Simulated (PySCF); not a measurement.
Gas-phase reaction: 3 CH₂Cl₂ + C₃H₄ (propyne) = 2 CH₃Cl + 4 CHCl

Energies from PySCF, thermal terms from the rigid-rotor harmonic-oscillator model, ideal gas at 1 bar. Table values come from the NASA 1993 polynomials. † marks an energy on the PBE0/def2-TZVP geometry and frequencies; other levels use their own. All species are closed-shell singlets. For this reaction the table lies outside the span of B3LYP, CCSD(T), M06-2X, MP2, PBE0, r2SCAN, ωB97M-V, ωB97X-V in their largest bases here; which side is off was not settled. The table's entry may be an old estimate for CHCl (not checked at source).

PBE/def2-SVP gives ΔH°(298 K) = 1272.6 kJ.

What does LDA/def2-TZVP† give, and where does the table lie?

LDA/def2-TZVP†: 1375.8 kJ. Table: 1170.8 kJ.
